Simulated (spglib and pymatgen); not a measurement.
```
CELL_PARAMETERS angstrom
     -2.75951     2.75951     3.99602
      2.75951    -2.75951     3.99602
      2.75951     2.75951    -3.99602
ATOMIC_POSITIONS crystal
  Sr 0.75000 0.25000 0.50000
  Sr 0.25000 0.75000 0.50000
  Ru 0.00000 0.00000 0.00000
  Ru 0.50000 0.50000 0.00000
  O  0.29481 0.79481 0.08962
  O  0.70519 0.20519 0.91038
  O  0.79481 0.70519 0.50000
  O  0.20519 0.29481 0.50000
  O  0.25000 0.25000 0.00000
  O  0.75000 0.75000 0.00000
```

Question: Give the reciprocal lattice vectors (with 2π) and the volume of the Brillouin zone.

Answer: rows in 1/Å:
```
0.0000  1.1385  0.7862
1.1385  0.0000  0.7862
1.1385  1.1385  0.0000
```

Zone volume 2.038 Å⁻³.

Question: Reduce the Γ-centred 9×9×9 Monkhorst–Pack mesh by symmetry and time reversal: how many points are left?

Answer: 75 of 729.

The structure is the DFT-relaxed one (GGA, GGA+U or r2SCAN) of Materials Project entry mp-4525. Worked out with spglib and pymatgen to 0.01 Å.
